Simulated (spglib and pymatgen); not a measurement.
```
CELL_PARAMETERS angstrom
      3.81523    -3.75932     0.00000
      3.81523     3.75932     0.00000
     -0.11976     0.00000     5.33377
ATOMIC_POSITIONS crystal
  K  0.99600 0.99600 0.00112
  Ge 0.47815 0.47815 0.53282
  Cl 0.02365 0.49425 0.51861
  Cl 0.49425 0.02365 0.51861
  Cl 0.50033 0.50033 0.99249
```

Q: Compute the reciprocal basis b1, b2, b3 (a_i·b_j = 2π δ_ij).

A: rows in 1/Å:
```
 0.8234  -0.8357   0.0185
 0.8234   0.8357   0.0185
 0.0000   0.0000   1.1780
```

Zone volume 1.621 Å⁻³.

Q: How many irreducible k-points remain of a Γ-centred 6×6×6 mesh, with time reversal?

A: 68 of 216.

Structure: Materials Project mp-998231, relaxed with DFT. Worked out with spglib and pymatgen to 0.01 Å.
